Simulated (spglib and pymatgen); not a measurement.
**Na$_{3}$CuO$_{2}$ in Ibam**

Space group Ibam (No. 72); a = 5.341 Å, b = 10.571 Å, c = 6.015 Å, α = β = γ = 90.00°

| atom | site | symmetry | x | y | z |
|---|---|---|---|---|---|
| Na | 8g | .2. | 0.0000 | 0.2371 | 0.2500 |
| Na | 4b | 222 | 0.0000 | 0.5000 | 0.2500 |
| Cu | 4c | ..2/m | 0.0000 | 0.0000 | 0.0000 |
| O | 8j | ..m | 0.2505 | 0.1243 | 0.0000 |

What layers does a cut along (010) meet, and what is the surface unit cell?

Surface mesh 5.341 Å × 6.015 Å, angle 90.0°, area 32.13 Å². The stacking repeats (up to a lateral shift) every 5.286 Å. Layers (atoms within 0.1 Å grouped), per mesh:

```json
[
 {"layer": "1", "height (Å)": "0.00", "atoms": "Cu2 Na2", "gap to next (Å)": "1.31"},
 {"layer": "2", "height (Å)": "1.31", "atoms": "O2", "gap to next (Å)": "1.19"},
 {"layer": "3", "height (Å)": "2.51", "atoms": "Na2", "gap to next (Å)": "0.27"},
 {"layer": "4", "height (Å)": "2.78", "atoms": "Na2", "gap to next (Å)": "1.19"},
 {"layer": "5", "height (Å)": "3.97", "atoms": "O2", "gap to next (Å)": "1.31"}
]
```

Coordinates from mp-754352 of the Materials Project (computed, not measured). By spglib and pymatgen, symprec 0.01 Å.
